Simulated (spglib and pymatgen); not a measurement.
Film: TiBe2, Fd-3m, origin choice 1 (No. 227), a = b = c = 6.4377 Å, α = β = γ = 90.00°.

Substrate: ZnO, P6₃mc (No. 186), a = b = 3.2373 Å, c = 5.2221 Å, α = β = 90.00°, γ = 120.00°; face (110).

Question: Find a small coincidence cell for low-index faces of TiBe2 on ZnO (110), and its misfit.

Answer: One answer among several that fit: lattice matching after Zur and McGill, cells up to 250 Å², about 3 % in length and 1 % in angle, strain as put on the film; geometry alone, chemistry at the interface ignored.

| film face | film meshes | substrate meshes | area (Å²) | side 1 (Å) | side 2 (Å) | angle (°) | strain 1 (%) | strain 2 (%) |
|---|---|---|---|---|---|---|---|---|
| (001) | none | – | – | – | – | – | – | – |
| (110) | 5 | 5 | 146.4 | 7.66 | 19.27 | 82.6 | -2.8 | +2.7 |
| (111) | none | – | – | – | – | – | – | – |
| (211) | none | – | – | – | – | – | – | – |

ZnO: Structure: Materials Project mp-2133, relaxed with DFT.

Structure: Materials Project mp-2749, relaxed with DFT. Worked out with spglib and pymatgen to 0.01 Å.
